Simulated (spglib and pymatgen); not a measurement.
## IrRu in P-6m2

Space group P-6m2 (No. 187); a = b = 2.725 Å, c = 4.331 Å, α = β = 90.00°, γ = 120.00°

```
atom  site  symmetry       x       y       z
----  ----  --------  ------  ------  ------
Ru      1e      -6m2  0.6667  0.3333  0.0000
Ir      1b      -6m2  0.0000  0.0000  0.5000
```

Task: What layers does a cut along (100) meet, and what is the surface unit cell?

Result: Surface mesh 2.725 Å × 4.331 Å, angle 90.0°, area 11.80 Å². The stacking repeats (up to a lateral shift) every 2.360 Å. Layers (atoms within 0.1 Å grouped), per mesh:

| layer | height (Å) | atoms | gap to next (Å) |
|---|---|---|---|
| 1 | 0.00 | Ru | 0.79 |
| 2 | 0.79 | Ir | 1.57 |

Coordinates from mp-974421 of the Materials Project (computed, not measured). (spglib and pymatgen; tolerance 0.01 Å.)
